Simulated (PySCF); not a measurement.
Gas-phase reaction: ZnH2 + 2 C3H8 → ZnCH3 + 5 CH3

Energies from PySCF, thermal terms from the rigid-rotor harmonic-oscillator model, ideal gas at 1 bar. † marks an energy on the PBE0/def2-TZVP geometry and frequencies. MP2 and CCSD(T) freeze the core. Open shells (unrestricted): ZnCH3 (multiplicity 2), CH3 (multiplicity 2); the rest are closed-shell singlets. B3LYP is the form with VWN-RPA correlation. Zn: all electrons, no relativistic terms. ZnH2, ZnCH3: computed as isolated molecules; such fragments, hydroxides, amides, oligomers or adducts are transient or little studied in the gas. MP2 isn't extrapolated to the basis-set limit. CCSD(T) isn't extrapolated to the basis-set limit.

```json
[
 {"level": "B3LYP/def2-TZVP†", "ΔH°(298 K), kJ": "___"},
 {"level": "CCSD(T)/def2-SVP†", "ΔH°(298 K), kJ": "999"},
 {"level": "CCSD(T)/def2-TZVPP†", "ΔH°(298 K), kJ": "982"},
 {"level": "HF/def2-TZVP†", "ΔH°(298 K), kJ": "625"},
 {"level": "MP2/def2-SVP†", "ΔH°(298 K), kJ": "1034"},
 {"level": "MP2/def2-TZVPP†", "ΔH°(298 K), kJ": "___"},
 {"level": "PBE/def2-TZVP†", "ΔH°(298 K), kJ": "988"},
 {"level": "PBE0/def2-SVP†", "ΔH°(298 K), kJ": "1021"},
 {"level": "LDA/def2-TZVP†", "ΔH°(298 K), kJ": "___"},
 {"level": "ωB97M-V/def2-TZVP†", "ΔH°(298 K), kJ": "___"}
]
```

### Question
Fill in the missing entries.

### Answer

- B3LYP/def2-TZVP†, ΔH°(298 K), kJ: 926
- MP2/def2-TZVPP†, ΔH°(298 K), kJ: 1026
- LDA/def2-TZVP†, ΔH°(298 K), kJ: 1226
- ωB97M-V/def2-TZVP†, ΔH°(298 K), kJ: 1021
